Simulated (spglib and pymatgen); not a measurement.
```yaml
crystal:
  lattice:
    - [2.66545, 1.53890, 7.33835]
    - [-2.66545, 1.53890, 7.33835]
    - [0.00000, -3.07780, 7.33835]
  atoms:
    - { symbol: Tb, position: [0.74444, 0.74444, 0.74444] }
    - { symbol: Tb, position: [0.25556, 0.25556, 0.25556] }
    - { symbol: Tb, position: [0.58782, 0.58782, 0.58782] }
    - { symbol: Tb, position: [0.41218, 0.41218, 0.41218] }
    - { symbol: Fe, position: [0.00000, 0.00000, 0.00000] }
    - { symbol: Fe, position: [0.88652, 0.88652, 0.88652] }
    - { symbol: Fe, position: [0.11348, 0.11348, 0.11348] }
    - { symbol: B, position: [0.83272, 0.16727, 0.50000] }
    - { symbol: B, position: [0.16727, 0.83273, 0.50000] }
    - { symbol: B, position: [0.50000, 0.83273, 0.16727] }
    - { symbol: B, position: [0.50000, 0.16727, 0.83273] }
    - { symbol: B, position: [0.16727, 0.50000, 0.83273] }
    - { symbol: B, position: [0.83272, 0.50000, 0.16727] }
```

### Question
Compute the reciprocal basis b1, b2, b3 (a_i·b_j = 2π δ_ij).

### Answer
rows in 1/Å:
```
 1.1786   0.6805   0.2854
-1.1786   0.6805   0.2854
 0.0000  -1.3610   0.2854
```

Zone volume 1.373 Å⁻³.

### Question
How many irreducible k-points remain of a Γ-centred 10×10×10 mesh, with time reversal?

### Answer
116 of 1000.

### Question
Give a standard band path and its points in this reciprocal basis.

### Answer
Several could match; the one computed here: the path of Hinuma et al. (seekpath, lattice type hR1): Γ–T, T–H_2, H_0–L, L–Γ, Γ–S_0, S_2–F, F–Γ.

```json
[
 {"point": "Γ", "k1": "0.0000", "k2": "0.0000", "k3": "0.0000"},
 {"point": "T", "k1": "0.5000", "k2": "0.5000", "k3": "0.5000"},
 {"point": "H_2", "k1": "0.8040", "k2": "0.1960", "k3": "0.5000"},
 {"point": "H_0", "k1": "0.5000", "k2": "-0.1960", "k3": "0.1960"},
 {"point": "L", "k1": "0.5000", "k2": "0.0000", "k3": "0.0000"},
 {"point": "S_0", "k1": "0.3480", "k2": "-0.3480", "k3": "0.0000"},
 {"point": "S_2", "k1": "0.6520", "k2": "0.0000", "k3": "0.3480"},
 {"point": "F", "k1": "0.5000", "k2": "0.0000", "k3": "0.5000"}
]
```

Coordinates from mp-1104685 of the Materials Project (computed, not measured). By spglib and pymatgen, symprec 0.01 Å.
